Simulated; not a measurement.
# Mg on Rh(100): change of the work function, part 2 of 3

Aim: the work function of Rh(100) at several coverages of Mg (bridge site), and the dipole that each adsorbate carries.

Plane-wave DFT, PBE, built-in PAW (the session's first sound run).

So far, work function, upper face (eV): step 2 (the clean slab) 5.08; step 3 (17 atoms, coverage 0.25 ML, cell 2x2) 3.07.

## 4. The covered slab, k-mesh 6×6×1, coverage 0.5 ML

System of this step: Mg/Rh(100). The cell holds 18 atoms: 16 Rh and 2 Mg. Cell: a = 5.374 Å, b = 5.374 Å, c = 26.350 Å, α = 90.0°, β = 90.0°, γ = 90.0°. Vacuum lies along c.

Another coverage, to see how the dipoles act on each other as their distance changes.

Input file input.yaml:

```yaml
crystal:
  lattice:
    - [5.374011537, 0.0, 0.0]
    - [0.0, 5.374011537, 0.0]
    - [0.0, 0.0, 26.3503771819]
  atoms:
    - { symbol: Rh, position: [0.25, 0.25, 0.3415510882] }
    - { symbol: Rh, position: [0.0, 0.0, 0.4136563179] }
    - { symbol: Rh, position: [0.25, 0.25, 0.4871731632] }
    - { symbol: Rh, position: [0.0, 0.0, 0.5578645362] }
    - { symbol: Rh, position: [0.25, 0.75, 0.3415510882] }
    - { symbol: Rh, position: [0.0, 0.5, 0.4136563179] }
    - { symbol: Rh, position: [0.25, 0.75, 0.4871731632] }
    - { symbol: Rh, position: [0.0, 0.5, 0.5578645362] }
    - { symbol: Rh, position: [0.75, 0.25, 0.3415510882] }
    - { symbol: Rh, position: [0.5, 0.0, 0.4136563179] }
    - { symbol: Rh, position: [0.75, 0.25, 0.4871731632] }
    - { symbol: Rh, position: [0.5, 0.0, 0.5578645362] }
    - { symbol: Rh, position: [0.75, 0.75, 0.3415510882] }
    - { symbol: Rh, position: [0.5, 0.5, 0.4136563179] }
    - { symbol: Rh, position: [0.75, 0.75, 0.4871731632] }
    - { symbol: Rh, position: [0.5, 0.5, 0.5578645362] }
    - { symbol: Mg, position: [0.25, 0.0, 0.6584489118] }
    - { symbol: Mg, position: [0.75, 0.5, 0.6584489118] }
kpoints:
  mp_grid: { grid: [6, 6, 1] }
hamiltonian:
  xc: pbe
scf:
  occupations: { method: fermi_dirac, width: 0.1 }
  convergence: { dr2_threshold: 1.0e-08 }
efield:
  axis: 3
  dipole_correction: true
  ramp_position: 0.97
  ramp_width: 0.06
relax:
  f_tol: 0.02
  max_steps: 60
  constraints: [{ sites: [0, 1, 4, 5, 8, 9, 12, 13] }]
output:
  bader: true
  dos: { projected: true, e_range: [-8, 4] }
  write_potential: true
  write_density: true
  volumetric_format: npy
```

Run with:

```console
> dft run input.yaml --threads 4 --pin off --max-ram 12288MiB --backend cpu --events-out ev --progress --plain --runs-dir out
```

The job ended after 5.4 min (4 threads of Arm Neoverse V2, shared host; peak memory 3.8 GiB; 21 min of CPU time).

Relaxation path:

```
step  energy less that of the first step (eV)  largest force component (eV/Å)
   1                                   0.0000                          1.1795
   2                                  -0.4804                          0.9293
   3                                  -0.7391                          0.1920
   4                                  -0.7508                          0.1436
   5                                  -0.7666                          0.0100
```

The run keeps the 8 symmetry operations that it works with, so distortions that break them were not tested.

The atoms that moved most (Å):

```
atom      dx      dy      dz  length
Mg18   0.000   0.000  -0.469   0.469
Mg17   0.000   0.000  -0.469   0.469
 Rh4  -0.032   0.000   0.026   0.042
 Rh8   0.032   0.000   0.026   0.042
Rh16  -0.032   0.000   0.026   0.042
Rh12   0.032   0.000   0.026   0.042
Rh11   0.000   0.013   0.012   0.017
Rh15   0.000  -0.013   0.012   0.017
```

Final coordinates:

```cif
data_structure
_symmetry_space_group_name_H-M 'P 1'
_symmetry_Int_Tables_number 1
_cell_length_a 5.3740
_cell_length_b 5.3740
_cell_length_c 26.3504
_cell_angle_alpha 90.000
_cell_angle_beta 90.000
_cell_angle_gamma 90.000
_cell_volume 761.00
loop_
_atom_site_label
_atom_site_type_symbol
_atom_site_fract_x
_atom_site_fract_y
_atom_site_fract_z
_atom_site_occupancy
Rh1 Rh 0.25000 0.25000 0.34155 1
Rh2 Rh 0.00000 0.00000 0.41366 1
Rh3 Rh 0.25000 0.24756 0.48761 1
Rh4 Rh 0.99399 0.00000 0.55886 1
Rh5 Rh 0.25000 0.75000 0.34155 1
Rh6 Rh 0.00000 0.50000 0.41366 1
Rh7 Rh 0.25000 0.75244 0.48761 1
Rh8 Rh 0.00601 0.50000 0.55886 1
Rh9 Rh 0.75000 0.25000 0.34155 1
Rh10 Rh 0.50000 0.00000 0.41366 1
Rh11 Rh 0.75000 0.25244 0.48761 1
Rh12 Rh 0.50601 0.00000 0.55886 1
Rh13 Rh 0.75000 0.75000 0.34155 1
Rh14 Rh 0.50000 0.50000 0.41366 1
Rh15 Rh 0.75000 0.74756 0.48761 1
Rh16 Rh 0.49399 0.50000 0.55886 1
Mg17 Mg 0.25000 0.00000 0.64063 1
Mg18 Mg 0.75000 0.50000 0.64063 1
```

This step gave:

| Property | Result |
| --- | --- |
| energy at zero smearing | -106286.4279 eV |
| work function, upper face | 3.252 eV |
| work function, lower face | 5.079 eV |
| dipole along the normal | 0.2916 e·Å |
| step between the vacuum levels | -1.827 eV |

The density of states has structure finer than the step of the table below, so its rows give means over 0.5 eV, whole bins alone (the curve runs from -8 to 1.98 eV). Peaks (eV: height): -2.62: 43.6, -2.35: 47.2, -2.23: 44.0, -2.14: 41.8, -1.53: 48.8, 0.54: 42.4, 0.63: 53.8.

Table of density of states by energy, zero at the Fermi level; means over each step:

```
energy (eV)  density of states (states/eV a cell)
       -7.5                                     0
       -7.0                                 0.881
       -6.5                                  1.22
       -6.0                                  2.12
       -5.5                                  15.6
       -5.0                                  24.6
       -4.5                                  24.6
       -4.0                                  23.6
       -3.5                                  22.6
       -3.0                                  23.9
       -2.5                                  34.3
       -2.0                                  23.2
       -1.5                                  30.7
       -1.0                                  27.5
       -0.5                                  26.8
        0.0                                  30.2
        0.5                                  28.7
        1.0                                  9.70
        1.5                                  7.16
```

Projected DOS per atom over height of the atomic layer and energy from the Fermi level. Layers: Rh4 Rh4 Rh4 Rh4 Mg2 from below.

Ten even steps from '0' (0.00 states/eV) to '9' (2.50 states/eV), each cell a mean:
```
10000
11110
33331
67751
96571
95460
75580
95581
63360
97791
56760
45572
44450
66560
47640
28930
15620
00000
00000
00000
00000
00000
```
Columns: height of the atomic layer (Å) from 9 to 16.9 (not evenly spaced); rows upwards: energy from the Fermi level (eV) from -7.96 to 1.95.

The relaxation took 5 steps and lowered the energy by 0.77 eV; the largest force on the free atoms ends at 0.010 eV/Å.

The covered face has 3.25 eV, -1.83 eV against the clean one; the bare back face has moved by -0.00 eV, a measure of how thin the slab is.

## 5. The covered slab, k-mesh 11×11×1, coverage 1 ML

System of this step: Mg/Rh(100). The cell holds 5 atoms: 4 Rh and 1 Mg. Its edges and angles: a = 2.687 Å, b = 2.687 Å, c = 26.350 Å, α = 90.0°, β = 90.0°, γ = 90.0°. Vacuum lies along c.

input.yaml, the sections that differ from step 4:

```yaml
crystal:
  lattice:
    - [2.6870057685, 0.0, 0.0]
    - [0.0, 2.6870057685, 0.0]
    - [0.0, 0.0, 26.3503771819]
  atoms:
    - { symbol: Rh, position: [0.5, 0.5, 0.3415510882] }
    - { symbol: Rh, position: [0.0, 0.0, 0.4136563179] }
    - { symbol: Rh, position: [0.5, 0.5, 0.4871731632] }
    - { symbol: Rh, position: [0.0, 0.0, 0.5578645362] }
    - { symbol: Mg, position: [0.5, 0.0, 0.6584489118] }
kpoints:
  mp_grid: { grid: [11, 11, 1] }
relax:
  f_tol: 0.02
  max_steps: 60
  constraints: [{ sites: [0, 1] }]
output:
  bader: true
  write_potential: true
  write_density: true
  volumetric_format: npy
# hamiltonian, scf, efield: as in step 4
```

The job ended after 41 s (4 threads; peak memory 0.6 GiB; 2.7 min of CPU time).

Step by step:

```
step  energy less that of the first step (eV)  largest force component (eV/Å)
   1                                   0.0000                          0.8229
   2                                  -0.1478                          0.2143
   3                                  -0.1633                          0.0722
   4                                  -0.1647                          0.0053
```

Forces are held to the 4 operations that the run works with; a distortion that breaks them can't arise in this run.

The atoms that moved most (Å):

```
atom     dx     dy      dz  length
 Mg5  0.000  0.000  -0.325   0.325
 Rh4  0.000  0.000   0.033   0.033
 Rh3  0.000  0.000   0.005   0.005
```

Final coordinates:

```xyz
5
Lattice="2.6870 0.0000 0.0000 0.0000 2.6870 0.0000 0.0000 0.0000 26.3504" Properties=species:S:1:pos:R:3
Rh    1.3435    1.3435    9.0000
Rh    0.0000    0.0000   10.9000
Rh    1.3435    1.3435   12.8423
Rh    0.0000    0.0000   14.7327
Mg    1.3435    0.0000   17.0252
```

Running mean over 1.9 Å of the planar mean; the ramp of the sawtooth is left out. The electron's electrostatic potential energy less the Fermi level by z:

```
z (Å)  electron's electrostatic potential energy less the Fermi level (eV)
  3.5                                                                 5.07
  4.0                                                                 5.07
  4.5                                                                 5.07
  5.0                                                                 5.07
  5.5                                                                 5.06
  6.0                                                                 5.02
  6.5                                                                 4.89
  7.0                                                                 4.39
  7.5                                                                 2.21
  8.0                                                                -3.60
  8.5                                                                -9.84
  9.0                                                                -12.4
  9.5                                                                -12.8
 10.0                                                                -13.0
 10.5                                                                -13.1
 11.0                                                                -13.1
 11.5                                                                -12.8
 12.0                                                                -12.7
 12.5                                                                -13.0
 13.0                                                                -13.2
 13.5                                                                -13.2
 14.0                                                                -13.1
 14.5                                                                -12.9
 15.0                                                                -11.9
 15.5                                                                -8.48
 16.0                                                                -5.74
 16.5                                                                -6.56
 17.0                                                                -7.59
 17.5                                                                -6.64
 18.0                                                                -2.72
 18.5                                                                 1.29
 19.0                                                                 3.05
 19.5                                                                 3.73
 20.0                                                                 3.97
 20.5                                                                 4.04
 21.0                                                                 4.07
 21.5                                                                 4.08
 22.0                                                                 4.08
 22.5                                                                 4.08
 23.0                                                                 4.08
```

The relaxation took 4 steps and lowered the energy by 0.16 eV; the largest force on the free atoms ends at 0.0053 eV/Å.

The covered face has 4.08 eV, -1.00 eV against the clean one; the bare back face has moved by -0.01 eV, a measure of how thin the slab is.

## 6. Work function against coverage

This step: plane-wave DFT, PBE, built-in PAW; work function against coverage.

The runs are now put side by side.

This step gave:

```
work function of the clean face     : 5.081 eV
largest change of the work function : -2.011 eV
```

The work function of the covered face by coverage:

```
coverage (adsorbates/nm²)  work function of the covered face (eV)
                     0.00                                    5.08
                     3.46                                    3.07
                     6.93                                    3.25
                    13.85                                    4.08
```

The dipole per adsorbate comes from the change of the cell's dipole. Coverage, by row:

```
coverage (1/nm²)  coverage (ML)  work function (eV)  change (eV)  dipole per adsorbate, positive end outwards (debye)  mean height of the added atoms over the highest substrate atom (Å)
           3.463           0.25               3.071       -2.011                                                1.558                                                               2.042
           6.925            0.5               3.252        -1.83                                                0.701                                                               2.155
           13.85              1                4.08       -1.001                                                0.191                                                               2.293
```

## 7. The 0.25 ML cell at another level of theory, cutoff 1197.3 eV, functional PBE

This step: plane-wave DFT, PBE, norm-conserving.

System of this step: Mg/Rh(100). The cell holds 17 atoms: 16 Rh and 1 Mg. Its edges and angles: a = 5.374 Å, b = 5.374 Å, c = 26.350 Å, α = 90.0°, β = 90.0°, γ = 90.0°. Vacuum lies along c.

The geometry is kept and the functional is PBE; other changes against the main runs: norm-conserving files and cutoff 420 → 1197.3.

Input file input.yaml:

```yaml
crystal:
  lattice:
    - [5.374011537, 0.0, 0.0]
    - [0.0, 5.374011537, 0.0]
    - [0.0, 0.0, 26.3503771819]
  atoms:
    - { symbol: Rh, position: [0.25, 0.25, 0.3415510882] }
    - { symbol: Rh, position: [0.0, 0.0, 0.4136563179] }
    - { symbol: Rh, position: [0.25, 0.251449363, 0.4877093015] }
    - { symbol: Rh, position: [-0.0055338203, 0.0, 0.5570949876] }
    - { symbol: Rh, position: [0.25, 0.75, 0.3415510882] }
    - { symbol: Rh, position: [0.0, 0.5, 0.4136563179] }
    - { symbol: Rh, position: [0.25, 0.748550637, 0.4877093015] }
    - { symbol: Rh, position: [0.0020711069, 0.5, 0.5599679674] }
    - { symbol: Rh, position: [0.75, 0.25, 0.3415510882] }
    - { symbol: Rh, position: [0.5, 0.0, 0.4136563179] }
    - { symbol: Rh, position: [0.75, 0.2540048666, 0.4874286424] }
    - { symbol: Rh, position: [0.5055338203, 0.0, 0.5570949876] }
    - { symbol: Rh, position: [0.75, 0.75, 0.3415510882] }
    - { symbol: Rh, position: [0.5, 0.5, 0.4136563179] }
    - { symbol: Rh, position: [0.75, 0.7459951334, 0.4874286424] }
    - { symbol: Rh, position: [0.4979288931, 0.5, 0.5599679674] }
    - { symbol: Mg, position: [0.25, 0.0, 0.6374788799] }
kpoints:
  mp_grid: { grid: [6, 6, 1] }
hamiltonian:
  xc: pbe
  pseudopotentials: { kind: nc }
scf:
  occupations: { method: fermi_dirac, width: 0.1 }
  convergence: { dr2_threshold: 1.0e-08 }
efield:
  axis: 3
  dipole_correction: true
  ramp_position: 0.97
  ramp_width: 0.06
output:
  write_potential: true
  write_density: true
  volumetric_format: npy
```

It took 5.3 min on 4 threads; peak memory 9.7 GiB; 21 min of CPU time.

This step gave:

```
energy at zero smearing        : -52658.1883 eV
work function, upper face      : 3.069 eV
work function, lower face      : 5.102 eV
dipole along the normal        : 0.3245 e·Å
step between the vacuum levels : -2.033 eV
```

The work function comes to 3.07 eV, -0.00 eV from the first level.

## 8. The 0.25 ML cell at another level of theory, cutoff 500 eV, functional r2SCAN

This step: plane-wave DFT, r2SCAN, built-in PAW.

The geometry is kept and the functional is r2SCAN; other changes against the main runs: cutoff 420 → 500.

Changes to input.yaml since step 7:

```diff
@@ -26,4 +26,3 @@
 hamiltonian:
-  xc: pbe
-  pseudopotentials: { kind: nc }
+  xc: r2scan
 scf:
```

The job ended after 2.3 min (4 threads; peak memory 5.5 GiB).

This step gave:

```yaml
energy_at_zero_smearing: -104561.5587 eV
work_function_upper_face: 3.057 eV
work_function_lower_face: 5.116 eV
dipole_along_the_normal: 0.3287 e·Å
step_between_the_vacuum_levels: -2.060 eV
```

The work function comes to 3.06 eV, -0.01 eV from the first level.

## 9. The 0.25 ML cell at another level of theory, cutoff 2100 eV, functional PBE

This step: plane-wave DFT, PBE, JTH PAW.

The geometry is kept and the functional is PBE; other changes against the main runs: JTH PAW files and cutoff 420 → 2100.

Changes to input.yaml since step 8:

```diff
@@ -26,3 +26,4 @@
 hamiltonian:
-  xc: r2scan
+  xc: pbe
+  pseudopotentials: { kind: paw, source: jth }
 scf:
```

Wall time 34 min (4 threads); peak memory 12 GiB.

The work function comes to 3.08 eV, +0.01 eV from the first level.

(Part 2 of 3 ends here.)

[Logs are printed without paths, hosts, clocks, repeated set-up lines and the standing remarks that a program may print on its own settings, such as how far it seeks lower states.]

[Hosts, paths, dates, database ids (printed as entryN), source tags and the programs' standing remarks are cut or masked in the printed files.]

[Maps of the electrostatic potential energy from the program leave out the sawtooth potential of an applied field or a dipole correction, so their vacuum need not be flat; planar profiles and work functions include it.]

[The density of states shown here was stored with 400 of the rows of the run's finer table, so its peaks can read low, often by over a quarter, or be missed, and its means over a window can be off by a tenth or more.]
